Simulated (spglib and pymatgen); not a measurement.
Space group P4/nmm, origin choice 1 (No. 129); a = 4.061 Å, b = 4.061 Å, c = 9.624 Å, α = 90.00°, β = 90.00°, γ = 90.00°

```tsv
atom	site	symmetry	x	y	z
Cu	2b	-4m2	0.5000	0.5000	0.5000
Bi	2c	4mm	0.5000	0.0000	0.1273
Te	2c	4mm	0.0000	0.5000	0.3196
O	2a	-4m2	0.0000	0.0000	0.0000
```

Which reflections appear in the electron diffraction pattern down [100]?

one of each Friedel pair, out to 0.62 1/Å (kinematic intensities, thin crystal, no double diffraction; above 0.5 % of the strongest):

```
hkl     g (1/Å)  d (Å)  I (%)
------  -------  -----  -----
003       0.312  3.208    1.1
012       0.322  3.104     83
0 1 -2    0.322  3.104     83
013       0.397  2.517     19
0 1 -3    0.397  2.517     19
004       0.416  2.406    6.2
014       0.483  2.070     12
0 1 -4    0.483  2.070     12
020       0.492  2.031    100
005       0.520  1.925     37
015       0.575  1.739    1.2
0 1 -5    0.575  1.739    1.2
023       0.583  1.716    0.7
0 2 -3    0.583  1.716    0.7
006       0.623  1.604     22
```

The structure is the DFT-relaxed one (GGA, GGA+U or r2SCAN) of Materials Project entry mp-545369. (spglib and pymatgen; tolerance 0.01 Å.)
